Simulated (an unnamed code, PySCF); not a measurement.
Process, species as SMILES: OB(O)c1ccccc1 + 12 [H][H] (H2) → B (BH3) + 6 C (CH4) + 2 O (H2O)
Each molecule is optimised on its own at B3LYP-D3(BJ)/def2-TZVP (unnamed code), one conformer each, not searched for the lowest. Frequencies are from the unnamed code or PySCF. Unstable Hartree-Fock reference: OB(O)c1ccccc1.

Property: energy of full hydrogenation (enthalpy at 298 K, with B3LYP-D3(BJ) rigid-rotor harmonic-oscillator terms), in eV. Valence correlation only, unless marked. Spin-orbit coupling is left out. Non-relativistic. CBS(X,Y): correlation extrapolated as X^-3; Hartree-Fock from the larger set. [CCSD(T)-MP2]/basis is that difference in the basis named.

```
level                                                                 program  energy of full hydrogenation (eV)  minus last row
-------------------------------------------------------------  --------------  ---------------------------------  --------------
PBE/def2-TZVPD                                                        unnamed                              -2.66            0.04
BLYP-D4/def2-TZVPD                                            unnamed + dftd4                              -1.77            0.93
revPBE/def2-TZVPD                                                     unnamed                              -2.54            0.16
B3LYP/def2-TZVPD                                                      unnamed                              -2.93           -0.23
PBE0-D4/def2-TZVP                                             unnamed + dftd4                              -2.89           -0.19
PBE0-D4/def2-TZVPD                                            unnamed + dftd4                              -3.02           -0.32
BHLYP-D4/def2-TZVPD                                           unnamed + dftd4                              -3.24           -0.54
LC-wPBE-D4/def2-TZVPD                                         unnamed + dftd4                              -3.37           -0.67
wB97M-V/def2-TZVPD                                                    unnamed                              -2.80           -0.10
RPA@PBE/cc-pVTZ                                                       unnamed                              -2.51            0.19
MP2/STO-3G                                                            unnamed                              -1.32            1.38
MP2/6-31G*                                                            unnamed                              -1.25            1.45
MP2/aug-cc-pVDZ                                                       unnamed                              -2.74           -0.04
MP2/cc-pVTZ                                                           unnamed                              -2.18            0.52
RI-MP2/CBS(aug-cc-pVTZ,aug-cc-pVQZ)+[CCSD(T)-MP2]/aug-cc-pVTZ         unnamed                              -2.70            0.00
```
